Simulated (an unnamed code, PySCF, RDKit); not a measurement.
Constitutional and geometric isomers with formula C2H2O2. Gas-phase values, no solvent. One relaxed conformer stands for each flexible species; it need not be the lowest. Strings in code marks are SMILES.

Quantity: electronic energy of isomers of C2H2O2 relative to `O=CC=O` (O–C–C–O torsion 180°), in kJ/mol. The restricted reference of `O=CC=O` is unstable towards unrestricted orbitals. Force-field values (RDKit) are differences of steric energies, which aren't made for comparing isomers with other bonds.

Level 1: frozen-core CCSD(T)/cc-pVQZ // r2SCAN-D4/def2-TZVP (unnamed code)
Level 2: PBE-D3(BJ)/def2-TZVP // r2SCAN-D4/def2-TZVP (PySCF)
Level 3: MMFF94, relaxed from the DFT geometry (RDKit)
Level 4: UFF, relaxed from the DFT geometry (RDKit)

| species | level 1 | level 2 | level 3 | level 4 |
|---|---|---|---|---|
| `O=C1CO1` | 39.55 | 14.03 | -9.88 | 468.5 |
| `O=C=CO` | 63.5 | 48.4 | 15.38 | -1.42 |
